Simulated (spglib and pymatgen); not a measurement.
Space group P4/mmm (No. 123); a = b = 4.2454 Å, c = 7.9068 Å, α = β = γ = 90.00°

| atom | site | symmetry | x | y | z |
|---|---|---|---|---|---|
| Ce | 1b | 4/mmm | 0.0000 | 0.0000 | 0.5000 |
| Al | 4i | 2mm. | 0.0000 | 0.5000 | 0.1707 |
| Si | 2h | 4mm | 0.5000 | 0.5000 | 0.3559 |
| Rh | 1a | 4/mmm | 0.0000 | 0.0000 | 0.0000 |

In a 2×2×2 supercell of the conventional cell, repeated periodically, the Rh atom at (0.0000, 0.0000, 0.0000) of the first cell is replaced by Sc; no atom relaxes.

### Question
What space group results, and how do the sites split?

### Answer
Tetragonal, point group 4/mmm (order 16, from 16), Pearson symbol tP64. (No energy is implied.) Sites in one of the equivalent settings:

Space group P4/mmm (No. 123); a = b = 8.491 Å, c = 15.814 Å, α = β = γ = 90.00°

```csv
atom,site,symmetry,x,y,z
Ce,2g,4mm,0.0000,0.0000,0.2500
Ce,4i,2mm.,0.0000,0.5000,0.2500
Ce,2h,4mm,0.5000,0.5000,0.2500
Al,8s,.m.,0.0000,0.2500,0.4146
Al,8s,.m.,0.0000,0.2500,0.0854
Al,8t,.m.,0.2500,0.5000,0.4146
Al,8t,.m.,0.2500,0.5000,0.0854
Si,8r,..m,0.2500,0.2500,0.3220
Si,8r,..m,0.2500,0.2500,0.1780
Sc,1a,4/mmm,0.0000,0.0000,0.0000
Rh,1b,4/mmm,0.0000,0.0000,0.5000
Rh,2f,mmm.,0.0000,0.5000,0.0000
Rh,2e,mmm.,0.0000,0.5000,0.5000
Rh,1c,4/mmm,0.5000,0.5000,0.0000
Rh,1d,4/mmm,0.5000,0.5000,0.5000
```

The structure is the DFT-relaxed one (GGA, GGA+U or r2SCAN) of Materials Project entry mp-1078224. By spglib and pymatgen, symprec 0.01 Å.
